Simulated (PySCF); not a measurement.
Gas-phase reaction: BH3 + 2 B + 6 F → 3 BHF2

Energies from PySCF, thermal terms from the rigid-rotor harmonic-oscillator model, ideal gas at 1 bar. Table values come from the NASA 1993 polynomials. † marks an energy on the PBE0/def2-TZVP geometry and frequencies; other levels use their own. MP2 freezes the core. Open shells (unrestricted): B (multiplicity 2, electronic degeneracy 6), F (multiplicity 2, electronic degeneracy 6); the rest are closed-shell singlets. Spin-orbit splitting is ignored; it lowers the true energy and changes the entropy of B, F. MP2 isn't extrapolated to the basis-set limit; its ΔH°(298 K) is -3993.0 kJ in def2-SVP and -4055.1 kJ in def2-TZVPP. The harmonic model lacks anharmonicity and excited electronic states, which grow with temperature; levels with a mode under 35 cm⁻¹ are left out. The table's entry may be an old estimate for BH3, BHF2 (not checked at source).

| level | ΔH°(298 K), kJ | minus table | ΔG°(1400 K), kJ |
|---|---|---|---|
| table | -3904.6 | - | -2848.9 |
| HF/def2-TZVP† | -3005.2 | 899.4 | -1942.8 |
| MP2/def2-SVP† | -3993.0 | -88.4 | -2930.5 |
| PBE0/def2-SVP† | -3974.6 | -70.0 | -2912.1 |
| PBE0/def2-TZVP | -3899.3 | 5.3 | -2836.9 |
| r2SCAN/def2-TZVP† | -3950.8 | -46.2 | -2888.4 |
| LDA/def2-TZVP† | -4597.0 | -692.4 | -3534.5 |
| ωB97X-V/def2-TZVP† | -3904.0 | 0.6 | -2841.5 |
